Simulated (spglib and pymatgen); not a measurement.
Space group P4/mbm (No. 127); a = b = 7.369 Å, c = 4.130 Å, α = β = γ = 90.00°

| atom | site | symmetry | x | y | z |
|---|---|---|---|---|---|
| Ho | 4h | m.2m | 0.3206 | 0.1794 | 0.5000 |
| In | 2a | 4/m.. | 0.0000 | 0.0000 | 0.0000 |
| Ge | 4g | m.2m | 0.1200 | 0.3800 | 0.0000 |

### Question
Do the factor-group analysis of the Γ-point phonons.

### Answer
Point group 4/mmm, 10 atoms in the primitive cell, 30 modes. Γ = 2A1g + 2A2g + 2B1g + 2B2g + 2Eg + A1u + 3A2u + 2B1u + 6Eu. Acoustic: A2u + Eu. IR active: 2A2u + 5Eu. Raman active: 2A1g + 2B1g + 2B2g + 2Eg. Silent: 2A2g + A1u + 2B1u. (Labels as in phonopy's character tables, standard setting.)

The structure is the DFT-relaxed one (GGA, GGA+U or r2SCAN) of Materials Project entry mp-12434. (spglib and pymatgen; tolerance 0.01 Å.)
